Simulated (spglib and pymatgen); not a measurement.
```cif
data_Li4O6Te2
_chemical_formula_sum 'Li4 Te2 O6'
_space_group_name_H-M_alt 'P 1'
_space_group_IT_number 1
_cell_length_a 5.36693
_cell_length_b 5.36693
_cell_length_c 7.62261
_cell_angle_alpha 92.176
_cell_angle_beta 92.176
_cell_angle_gamma 123.103
loop_
_space_group_symop_operation_xyz
  'x, y, z'
loop_
_atom_site_label
_atom_site_type_symbol
_atom_site_fract_x
_atom_site_fract_y
_atom_site_fract_z
_atom_site_occupancy
Li1 Li 0.95451 0.63925 0.38182 1
Li2 Li 0.04549 0.36075 0.61818 1
Li3 Li 0.36075 0.04549 0.61818 1
Li4 Li 0.63925 0.95451 0.38182 1
Te1 Te 0.26844 0.26844 0.21505 1
Te2 Te 0.73156 0.73156 0.78495 1
O1 O 0.02473 0.32493 0.35652 1
O2 O 0.97527 0.67507 0.64348 1
O3 O 0.67507 0.97527 0.64348 1
O4 O 0.32493 0.02473 0.35652 1
O5 O 0.62999 0.62999 0.26459 1
O6 O 0.37001 0.37001 0.73541 1
```

### Question
What is the symmetry of this crystal? Give space group, standard cell and sites.

### Answer
Monoclinic, point group 2/m, Pearson symbol mS24; the primitive cell holds 12 atoms. Sites, in one of the equivalent choices of origin:

Space group C2/m (No. 12); a = 5.1133 Å, b = 9.4377 Å, c = 7.6226 Å, α = 90.00°, β = 94.57°, γ = 90.00°

```json
[
 {"atom": "Li", "site": "8j", "symmetry": "1", "x": "0.2031", "y": "0.1576", "z": "0.6182"},
 {"atom": "Te", "site": "4i", "symmetry": "m", "x": "0.2684", "y": "0.0000", "z": "0.2150"},
 {"atom": "O", "site": "8j", "symmetry": "1", "x": "0.1748", "y": "0.1501", "z": "0.3565"},
 {"atom": "O", "site": "4i", "symmetry": "m", "x": "0.1300", "y": "0.5000", "z": "0.2646"}
]
```

Structure: Materials Project mp-865750, relaxed with DFT. (spglib and pymatgen; tolerance 0.01 Å.)
